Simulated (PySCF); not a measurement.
Mg₄, SMILES [Mg]12[Mg]3[Mg]2[Mg]31 (connectivity only; charge and spin as stated), neutral, multiplicity 1.

Geometry: PBE0-D3(BJ)/def2-TZVP.

The numbers are results of PySCF with TDA-PBE/def2-SVPD, not measurements.

Vertical excitations; the highest root listed may be one member of a degenerate set. The molecule is in vacuum. State labels are in the subgroup D2.

Computed excitation energies, oscillator strengths and character:
| state | symmetry | energy (eV) | λ (nm) | f | main pairs |
|---|---|---|---|---|---|
| S1 | B2 | 2.18 | 568 | 0.050 | HOMO−1→LUMO (degenerate set) |
| S2 | B3 | 2.18 | 568 | 0.050 | HOMO→LUMO (degenerate set) |
| S3 | B1 | 2.18 | 568 | 0.050 | HOMO−2→LUMO (degenerate set) |
| S4 | B1 | 2.61 | 476 | 0.000 | HOMO−1→LUMO+3, HOMO→LUMO+2, HOMO−2→LUMO+4 (degenerate set) |
| S5 | B3 | 2.61 | 476 | 0.000 | HOMO−2→LUMO+2, HOMO−1→LUMO+1, HOMO→LUMO+5 (degenerate set) |
| S6 | B2 | 2.61 | 476 | 0.000 | HOMO−2→LUMO+3, HOMO→LUMO+1 (degenerate set) |
| S7 | A | 2.69 | 461 | 0.000 | HOMO−1→LUMO+2, HOMO→LUMO+3 (degenerate set) |
| S8 | A | 2.69 | 461 | 0.000 | HOMO−2→LUMO+1, HOMO→LUMO+3 (degenerate set) |
| S9 | B3 | 2.89 | 429 | 0.035 | HOMO→LUMO+4, HOMO−1→LUMO+1, HOMO−2→LUMO+2 (degenerate set) |
| S10 | B1 | 2.89 | 429 | 0.035 | HOMO−2→LUMO+5, HOMO→LUMO+2, HOMO−1→LUMO+3 (degenerate set) |
| T1 | B3 | 1.60 | 774 | 0 | HOMO→LUMO (degenerate set) |
| T2 | B2 | 1.60 | 774 | 0 | HOMO−1→LUMO (degenerate set) |
| T3 | B1 | 1.60 | 774 | 0 | HOMO−2→LUMO (degenerate set) |
| T4 | A | 1.99 | 622 | 0 | HOMO−1→LUMO+2 33 %, HOMO→LUMO+3 33 %, HOMO−2→LUMO+1 33 % |
Triplets are in the Tamm–Dancoff approximation.
